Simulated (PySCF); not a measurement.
Gas-phase reaction: 3 i-Si₄H₁₀ = 4 c-Si₃H₆ + 6 H

Computed with PySCF and rigid-rotor harmonic-oscillator thermochemistry at 1 bar. † marks an energy on the PBE0/def2-TZVP geometry and frequencies; other levels use their own. CCSD(T) freezes the core. 6-31G* has spherical d functions here. Open shells (unrestricted): H (multiplicity 2); the rest are closed-shell singlets. c-Si₃H₆: computed as isolated molecules; such fragments, hydroxides, amides, oligomers or adducts are transient or little studied in the gas. CCSD(T) isn't extrapolated to the basis-set limit.

BLYP/def2-TZVP† gives ΔH°(298 K) = 1865 kJ.

Question: What do PBE/def2-TZVP†, HF/6-31G*, CCSD(T)/def2-SVP† give?

Answer: PBE/def2-TZVP†: 1782 kJ; HF/6-31G*: 1686 kJ; CCSD(T)/def2-SVP†: 1882 kJ. For scale, ΔH°(298 K) is 1865 kJ at this level, 1916 kJ at ωB97M-V/def2-TZVP†, and runs from 1686 to 1932 kJ over the 17 levels computed.
